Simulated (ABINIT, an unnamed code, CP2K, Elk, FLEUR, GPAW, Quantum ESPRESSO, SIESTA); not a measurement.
## Code comparison for NaLiICl (P1, 4 atoms in the cell)

Self-consistent single point, at a second geometry (lattice scaled by 0.98). First geometry:

```xyz
4
Lattice="4.0916 0.0000 0.0000 0.0000 4.0916 0.0000 0.0000 0.0000 6.2153" Properties=species:S:1:pos:R:3 pbc="T T T"
Na     2.0186     1.9642     3.1772
Li     0.0072     0.0754    -0.0231
I      2.0327     1.9616    -0.0324
Cl     0.0332     0.0905     3.0935
```

Shared settings, as the unnamed code writes them: kpoints.mp_grid.grid = 4 4 3; scf.occupations.method = fermi_dirac; scf.occupations.width = 0.01 eV. Potentials and cutoffs stand in the table.

```csv
code,model,ΔF from the first geometry (meV/atom),pressure (GPa),largest force (eV/Å),gap on the mesh (eV),cutoff
unnamed code,"LDA (PW92), PAW files made with PBE",-14.1,-0.87,0.321,4.018,420 eV
CP2K,"LDA (Pade form), GPW, DZVP-MOLOPT-SR-GTH basis, GTH-PADE potentials (GTH_POTENTIALS)",-11.5,-0.54,–,4.051,grid 950 Ry
Quantum ESPRESSO,"LDA (PZ), GBRV 1.5 ultrasoft (LDA) pseudopotentials",-13.6,-0.81,0.326,4.010,40 Ry
Elk,"LDA (PW92), all-electron FP-LAPW, Elk's shipped species files, APW+lo basis with extra local orbitals",-13.8,–,–,4.014,rgkmax 8
GPAW,"LDA (Perdew-Wang 92), GPAW PAW datasets LDA (gpaw-data 1.0.1)",-12.7,-0.70,0.331,4.022,800 eV
SIESTA,"LDA PW92, numerical atomic orbitals DZP, PseudoDojo LDA standard norm-conserving potentials (rewritten from UPF to PSML)",-13.2,-0.73,0.371,4.182,grid 350 Ry
FLEUR,"LDA (Vosko-Wilk-Nusair), all-electron FLAPW (FLEUR), scalar-relativistic valence",-13.8,–,–,4.098,Kmax 4.5 1/bohr
ABINIT,"LDA (PW92), PAW (JTH v2.0 LDA PAW)",-13.1,-0.89,0.321,4.007,30 Ha
```

Size of the force on each atom (eV/Å): Sizes of forces hide their directions.

| code | Na1 | Li2 | I3 | Cl4 |
|---|---|---|---|---|
| unnamed code | 0.298 | 0.182 | 0.321 | 0.240 |
| Quantum ESPRESSO | 0.306 | 0.184 | 0.326 | 0.248 |
| GPAW | 0.303 | 0.192 | 0.331 | 0.246 |
| SIESTA | 0.329 | 0.229 | 0.371 | 0.268 |
| ABINIT | 0.312 | 0.193 | 0.321 | 0.241 |

A dash marks a value that a program does not give, or that is left out as unsure.

Gaps are read on the mesh.

On the unnamed code's run: spin-orbit coupling is off.

The spread over the programs that give each value: ΔF from the first geometry within 2.6 meV/atom; pressure within 0.35 GPa; largest force within 0.050 eV/Å; gap on the mesh within 0.175 eV.

CP2K and SIESTA use small atom-centred bases, whose incompleteness enters pressures, forces and empty levels differently from a plane-wave cutoff. Elk and FLEUR treat all electrons, but the usual bases taken here (sphere radii, linearisation, local orbitals, empty states) were not tested for convergence, so the values are no reference for the others. The unnamed code's pressure is given at a fixed set of plane waves, as the other plane-wave codes print theirs. The same LDA comes in different parametrisations, which differ slightly. In the gap, SIESTA (by 0.168) lies more than 0.12 eV from the median of the plane-wave programs.

The starting cell comes from a database of computed structures (which also holds hypothetical and non-ambient phases and stackings), without a prior relaxation at this level. Its atoms were displaced at random from the sites of space group no. 123. For this run, on top of that: lattice scaled by 0.98.

Keys are those of the unnamed code.
